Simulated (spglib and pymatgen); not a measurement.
This cell was written in a non-standard basis with a shifted origin.

```yaml
crystal:
  lattice:
    - [6.76356, -13.51803, 13.48535]
    - [0.00000, 0.00000, -13.48535]
    - [6.76356, 0.00000, 13.48535]
  atoms:
    - { symbol: Br, position: [0.89842, 0.31702, 0.16844] }
    - { symbol: Br, position: [0.39842, 0.11082, 0.46224] }
    - { symbol: Br, position: [0.13902, 0.06512, 0.92594] }
    - { symbol: Br, position: [0.63902, 0.36272, 0.22354] }
    - { symbol: Br, position: [0.13902, 0.56512, 0.92594] }
    - { symbol: Br, position: [0.63902, 0.86272, 0.22354] }
    - { symbol: Br, position: [0.18652, 0.68102, 0.24434] }
    - { symbol: Br, position: [0.87962, 0.61082, 0.98104] }
    - { symbol: Br, position: [0.68652, 0.74682, 0.81014] }
    - { symbol: Br, position: [0.59152, 0.24682, 0.90514] }
    - { symbol: Br, position: [0.09152, 0.18102, 0.33934] }
    - { symbol: Br, position: [0.37962, 0.81702, 0.68724] }
    - { symbol: Hg, position: [0.87582, 0.17822, 0.55224] }
    - { symbol: Hg, position: [0.90222, 0.74962, 0.59724] }
    - { symbol: Hg, position: [0.88902, 0.96392, 0.07474] }
    - { symbol: Hg, position: [0.38902, 0.46392, 0.57474] }
    - { symbol: Hg, position: [0.37582, 0.24962, 0.12364] }
    - { symbol: Hg, position: [0.13902, 0.49682, 0.35764] }
    - { symbol: Hg, position: [0.88902, 0.46392, 0.07474] }
    - { symbol: Hg, position: [0.38902, 0.96392, 0.57474] }
    - { symbol: Hg, position: [0.40222, 0.67822, 0.02584] }
    - { symbol: Hg, position: [0.63902, 0.93102, 0.79184] }
    - { symbol: Hg, position: [0.13902, 0.99682, 0.35764] }
    - { symbol: Hg, position: [0.63902, 0.43102, 0.79184] }
    - { symbol: Sb, position: [0.94892, 0.03582, 0.64314] }
    - { symbol: Sb, position: [0.44892, 0.77922, 0.88654] }
    - { symbol: Sb, position: [0.82912, 0.89202, 0.50634] }
    - { symbol: Sb, position: [0.82912, 0.27922, 0.50634] }
    - { symbol: Sb, position: [0.32912, 0.14862, 0.26294] }
    - { symbol: Sb, position: [0.94892, 0.64862, 0.64314] }
    - { symbol: Sb, position: [0.32912, 0.53582, 0.26294] }
    - { symbol: Sb, position: [0.44892, 0.39202, 0.88654] }
    - { symbol: Tl, position: [0.63152, 0.71202, 0.33034] }
    - { symbol: Tl, position: [0.14652, 0.21582, 0.81914] }
    - { symbol: Tl, position: [0.64652, 0.21202, 0.31534] }
    - { symbol: Tl, position: [0.13152, 0.71582, 0.83414] }
```

Problem. What is the symmetry of this crystal? Give space group, standard cell and sites.

Solution. Orthorhombic, point group mmm, Pearson symbol oP36; the primitive cell holds 36 atoms. Sites, in one of the equivalent choices of origin:

Space group Pbcm (No. 57); a = 6.764 Å, b = 13.518 Å, c = 13.485 Å, α = β = γ = 90.00°

```json
[
 {"atom": "Tl", "site": "4d", "symmetry": "..m", "x": "0.0019", "y": "0.7575", "z": "0.2500"},
 {"atom": "Hg", "site": "4c", "symmetry": "2..", "x": "0.4671", "y": "0.2500", "z": "0.0000"},
 {"atom": "Hg", "site": "4d", "symmetry": "..m", "x": "0.4643", "y": "0.0132", "z": "0.2500"},
 {"atom": "Hg", "site": "4a", "symmetry": "-1", "x": "0.0000", "y": "0.0000", "z": "0.0000"},
 {"atom": "Sb", "site": "8e", "symmetry": "1", "x": "0.3717", "y": "0.0599", "z": "0.0564"},
 {"atom": "Br", "site": "4d", "symmetry": "..m", "x": "0.5329", "y": "0.2975", "z": "0.2500"},
 {"atom": "Br", "site": "4d", "symmetry": "..m", "x": "0.1031", "y": "0.5094", "z": "0.2500"},
 {"atom": "Br", "site": "4c", "symmetry": "2..", "x": "0.1012", "y": "0.7500", "z": "0.0000"}
]
```

Coordinates from mp-571582 of the Materials Project (computed, not measured). (spglib and pymatgen; tolerance 0.01 Å.)
